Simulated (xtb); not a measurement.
ethyl acetate (C₄H₈O₂), singlet, geometry from GFN2-xTB; GFN2-xTB with ALPB(water) in xtb.

Here is a job for xtb.
```
$ xtb mol.xyz --gfn 2 --chrg 0 --uhf 0 --alpb water --json

# file mol.xyz
14

C      2.15141678    -0.65506723    -0.06480777
C      1.35685148     0.62716029    -0.26658127
O      0.02889544     0.35421882    -0.71735808
C     -0.88226257     0.04545836     0.21217527
C     -2.21334633    -0.25876379    -0.42439659
O     -0.65687015     0.01512663     1.39260035
H      1.69987838    -1.25011924     0.72520772
H      2.16632352    -1.23748223    -0.98299917
H      3.17123861    -0.41088774     0.21820892
H      1.30280230     1.18978452     0.67126083
H      1.79999291     1.24691162    -1.04878491
H     -3.01450680     0.02907698     0.24983640
H     -2.27598222    -1.33164331    -0.59766200
H     -2.30190509     0.25686981    -1.37534366
```

### Question
Write the output that xtb gives for this input, abridged.

### Answer

```
   ID    Z sym.   atoms
    1    6 C      1, 2, 4, 5
    2    8 O      3, 6
    3    1 H      7-14

           -------------------------------------------------
          |                Calculation Setup                |
           -------------------------------------------------

           -------------------------------------------------
          |                 G F N 2 - x T B                 |
           -------------------------------------------------

      * Solvation model:               ALPB
        Solvent                        water
        Parameter file                 internal GFN2-xTB/ALPB
        Dielectric constant                8.0200E+01
        Reference state                gsolv [1 M gas/solution]
        Free energy shift                  1.0808E-03 Eh       6.7819E-01 kcal/mol
        Temperature                        2.9815E+02 K
        Density                            1.0000E+00 kg/L
        Solvent mass                       1.8000E+01 g/mol
        Interaction kernel             P16
        Born radius scaling (c1)           1.4744E+00
        Born radii integrator          GBOBC
        Born offset                        0.0000E+00 a0       0.0000E+00 AA
        H-bond correction              true
        Ion screening                  false
        Surface tension                    1.0000E-05 Eh       1.5569E+01 dyn/cm
        Grid points                               230 per atom

          ...................................................
          :                      SETUP                      :
          :.................................................:
          :  # basis functions                  32          :
          :  # atomic orbitals                  32          :
          :  # shells                           20          :
          :  # electrons                        36          :
          :  max. iterations                   250          :
          :  Hamiltonian                  GFN2-xTB          :
          :  restarted?                      false          :
          :  GBSA solvation                   true          :
          :  PC potential                    false          :
          :  electronic temp.          300.0000000     K    :
          :  accuracy                    1.0000000          :
          :  -> integral cutoff          0.2500000E+02      :
          :  -> integral neglect         0.1000000E-07      :
[...]
         :: total energy             -20.794233923799 Eh    ::
[...]
    13   1 H        0.925     0.109     1.708     2.044
    14   1 H        0.925     0.096     1.823     2.111

 Mol. C6AA /au·bohr⁶  :       1525.694707
 Mol. C8AA /au·bohr⁸  :      32573.892812
 Mol. α(0) /au        :         57.665313

Wiberg/Mayer (AO) data.
largest (>0.10) Wiberg bond orders for each atom

 ---------------------------------------------------------------------------
     #   Z sym  total        # sym  WBO       # sym  WBO       # sym  WBO
 ---------------------------------------------------------------------------
     1   6 C    3.990 --     2 C    1.013     7 H    0.986     8 H    0.985
                             9 H    0.981
     2   6 C    3.917 --     1 C    1.013    10 H    0.970    11 H    0.969
                             3 O    0.929
     3   8 O    2.305 --     4 C    1.147     2 C    0.929     6 O    0.168
     4   6 C    3.904 --     6 O    1.710     3 O    1.147     5 C    0.995
     5   6 C    3.983 --     4 C    0.995    14 H    0.974    12 H    0.972
                            13 H    0.945
     6   8 O    1.990 --     4 C    1.710     3 O    0.168
     7   1 H    0.997 --     1 C    0.986
     8   1 H    0.996 --     1 C    0.985
     9   1 H    0.995 --     1 C    0.981
    10   1 H    0.997 --     2 C    0.970
    11   1 H    0.994 --     2 C    0.969
    12   1 H    0.991 --     5 C    0.972
    13   1 H    0.988 --     5 C    0.945
    14   1 H    0.991 --     5 C    0.974
 ---------------------------------------------------------------------------

Topologies differ in total number of bonds
Writing topology from bond orders to xtbtopo.mol

molecular dipole:
                 x           y           z       tot (Debye)
 q only:        0.168      -0.087      -1.044
   full:        0.147      -0.057      -1.059       2.721
molecular quadrupole (traceless):
                xx          xy          yy          xz          yz          zz
 q only:        8.009       1.486      -0.880       2.465       0.262      -7.130
  q+dip:        6.616       1.548       0.501       2.169       0.500      -7.117
   full:        6.975       1.339       0.909       2.358       0.528      -7.884

           -------------------------------------------------
          | TOTAL ENERGY              -20.794233923799 Eh   |
          | GRADIENT NORM               0.026942868040 Eh/α |
          | HOMO-LUMO GAP               5.209075270629 eV   |
           -------------------------------------------------

normal termination of xtb
```
